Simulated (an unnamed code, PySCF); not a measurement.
Gas-phase reaction in SMILES: C[C](C)CCO → C[CH]C(O)CC
Geometries: B3LYP-D3(BJ)/def2-TZVP minima from the unnamed code, one conformer each, not searched for the lowest. Frequencies are from the unnamed code or PySCF.

Wanted: isomerisation energy (enthalpy at 298 K, with B3LYP-D3(BJ) rigid-rotor harmonic-oscillator terms), in kcal/mol. Valence correlation only, unless marked. UHF or UKS for open shells. Spin-orbit coupling is left out. No relativistic terms. Basis-set limits of correlation are two-point, X^-3; Hartree-Fock from the larger set. The bracket is a focal-point correction in the basis named.

```
level                                                     program  isomerisation energy (kcal/mol)  minus last row
-------------------------------------------------  --------------  -------------------------------  --------------
HF/STO-3G                                                 unnamed                              2.2             2.1
HF/6-31G                                                  unnamed                              0.2             0.1
PBE/def2-TZVPD                                            unnamed                              1.2             1.1
PBE-D3(BJ)/def2-TZVPD                             unnamed + dftd3                              1.1             1.0
PBE-D4/def2-TZVPD                                 unnamed + dftd4                              1.1             1.0
revPBE-D4/def2-TZVPD                              unnamed + dftd4                              1.2             1.1
r2SCAN/def2-TZVPD                                         unnamed                              0.6             0.5
B97M-V/def2-TZVPD                                         unnamed                              0.4             0.3
PBE0/6-31G*                                               unnamed                              0.1             0.0
PBE0/def2-QZVPP                                           unnamed                              1.0             0.9
HSE06-D3(BJ)/def2-TZVPD                           unnamed + dftd3                              1.1             1.0
CAM-B3LYP-D4/def2-TZVPD                           unnamed + dftd4                              0.8             0.7
LC-wPBE-D3(BJ)/def2-TZVPD                         unnamed + dftd3                              0.7             0.6
MP2/STO-3G                                                unnamed                              1.8             1.7
MP2/cc-pVTZ                                               unnamed                             -0.3            -0.4
RI-MP2/CBS(cc-pVTZ,cc-pVQZ)                               unnamed                              0.1             0.0
SCS-MP2/6-31G                                             unnamed                             -0.5            -0.6
SCS-MP2/cc-pVDZ                                           unnamed                             -1.0            -1.1
CCSD(T)/6-31G*                                            unnamed                             -0.6            -0.7
CCSD(T)/cc-pVDZ                                           unnamed                             -1.1            -1.2
RI-MP2/CBS(cc-pVTZ,cc-pVQZ)+[CCSD(T)-MP2]/cc-pVTZ         unnamed                              0.1             0.0
```
